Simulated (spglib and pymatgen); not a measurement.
## Tm8S11: a form to analyse

Tm$_{8}$S$_{11}$: orthorhombic, a = 3.7336 Å, b = 12.6344 Å, c = 34.9399 Å, α = 90.00°, β = 90.00°, γ = 90.00°.

Problem. Compute d for (-2 1 2) and (-1 3 -2) and their interplanar angle.

Solution. d(-2 1 2) = 1.837 Å, d(-1 3 -2) = 2.759 Å, angle between normals 36.3°; both lie in the zone [-8 -6 -5].

Problem. Give the spacings of the planes (-1 3 1) and (-1 1 2) and the angle between them.

Solution. d(-1 3 1) = 2.785 Å, d(-1 1 2) = 3.508 Å, angle between normals 25.8°; both lie in the zone [512].

Problem. Give the spacings of the planes (312) and (013) and the angle between them.

Solution. d(312) = 1.235 Å, d(013) = 8.563 Å, angle between normals 83.2°; both lie in the zone [1 -9 3].

The structure is the DFT-relaxed one (GGA, GGA+U or r2SCAN) of Materials Project entry mp-18680. (spglib and pymatgen; tolerance 0.01 Å.)
